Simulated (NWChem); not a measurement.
# C2H4FNOSi; SMILES FC[Si@H]1N=CO1

```xyz
10

F     -0.2551    -2.5675    -0.0046
C      0.4116    -1.4785     0.5148
Si    -0.0164     0.0609    -0.4858
N     -1.2105     1.2123     0.1465
C     -0.1794     1.9503     0.3428
O      1.0171     1.4014    -0.0263
H      0.1392    -1.3462     1.5762
H      1.5019    -1.6590     0.4721
H     -0.0276    -0.2309    -1.9404
H     -0.1445     2.9641     0.7736
```
Atoms are numbered in this order, from 1.

Results from NWChem. Coordinates come from a PBE0/def2-SVP optimisation. Level M06-2X/def2-SVP: energy and gradient on several grids; changes count from the extra-fine grid, which is no exact limit either.

Which is the coarsest grid (xcoarse; coarse; medium; fine; xfine) from which on the energy stays within 100 μHa and each gradient component within 200 μHa/bohr of xfine?

fine.
| grid | size of the energy change (μHa) | largest change of a gradient component (μHa/bohr) | time, medium = 1 (rough) |
|---|---|---|---|
| xcoarse | 3000 | 4000 | about 1 |
| coarse | 900 | 700 | about 1 |
| medium | 100 | 400 | about 1 |
| fine | < 10 | 70 | about 1 |
| xfine | < 10 | < 30 | 3 |
